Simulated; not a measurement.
# Br on Si(100)-2x1:Br with one vacancy

Model: Si(100) 2x1 dimer surface, one row of 4 dimers, 5 layers, bottom layer H-capped and fixed, every top atom capped by Br; cell 7.7 x 15.3 Å; one Br removed; about 7 Å thick over its heavy atoms, 24 atoms held; the lower dihydride is canted and the layers over it are shifted sideways by a few tenths of an Å, alike in all states. These are PBE-D3(BJ) (plane waves to 420 eV, PAW) values and carry that method's errors. k mesh 2 x 1 x 1. The slab states are spin-polarised. No spin-orbit coupling. Results hold for this slab, coverage and mesh. Each barrier is the saddle point's height over the relaxed start (climbing-image NEB, finished by a saddle search where needed); no vibrational corrections are included. The saddle order is not shown. The relaxed ends are local minima reached from one prepared geometry each.

1. Br moves into the neighbouring vacancy of the Br layer (intradimer): barrier 1.11 eV forward and 1.11 eV back, reaction energy 0.00 eV.
2. Br moves into the neighbouring vacancy of the Br layer (interdimer, along the row): barrier 1.13 eV forward and 1.13 eV back, reaction energy 0.00 eV.

Negative energies mean that energy is released. Adsorption energies are against the free molecule and the surface state that the step starts from.
